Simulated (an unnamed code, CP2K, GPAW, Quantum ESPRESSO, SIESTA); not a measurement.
# One structure in several programs: Ca2Ge (Fm-3m, 3 atoms in the cell)

Relaxation of cell and atoms.

```yaml
crystal:
  lattice:
    - [0.00000, 3.66486, 3.66486]
    - [3.66486, 0.00000, 3.66486]
    - [3.66486, 3.66486, 0.00000]
  atoms:
    - { symbol: Ca, position: [0.75000, 0.75000, 0.75000] }
    - { symbol: Ca, position: [0.25000, 0.25000, 0.25000] }
    - { symbol: Ge, position: [0.00000, 0.00000, 0.00000] }
```

Shared settings, as the unnamed code writes them: kpoints.mp_grid.grid = 4 4 4; scf.occupations.method = fixed. Potentials and cutoffs stand in the table.

| code | model | final volume (Å³/atom) | gap on the mesh (eV) | cutoff |
|---|---|---|---|---|
| CP2K | PBEsol, GPW, DZVP-MOLOPT-SR-GTH basis, GTH-PBE potentials (GTH_POTENTIALS) | 31.47 | 0.485 | grid 500 Ry |
| GPAW | PBEsol, GPAW PAW datasets PBEsol (made by gpaw-setup) | 29.94 | 0.492 | 550 eV |
| SIESTA | GGA PBEsol, numerical atomic orbitals DZP, PseudoDojo PBEsol standard norm-conserving potentials (rewritten from UPF to PSML) | 34.55 | 0.142 | grid 300 Ry |
| unnamed code | PBEsol, PAW files made with PBE | 29.93 | 0.491 | default |
| Quantum ESPRESSO | PBEsol, PseudoDojo standard norm-conserving (PBESOL) pseudopotentials | 29.95 | 0.493 | 80 Ry |

Gaps are read on the mesh.

The spread over the programs that give each value: final volume within 4.62 Å³/atom; gap on the mesh within 0.351 eV.

CP2K and SIESTA use small atom-centred bases, whose incompleteness enters pressures, forces and empty levels differently from a plane-wave cutoff. The programs treat the finite-basis stress differently while the cell relaxes: the unnamed code adds an estimate of it.

The starting cell comes from a database of computed structures (which also holds hypothetical and non-ambient phases and stackings), without a prior relaxation at this level. Its lattice was rescaled by a random factor within 2.5 % of one.

Keys are those of the unnamed code.
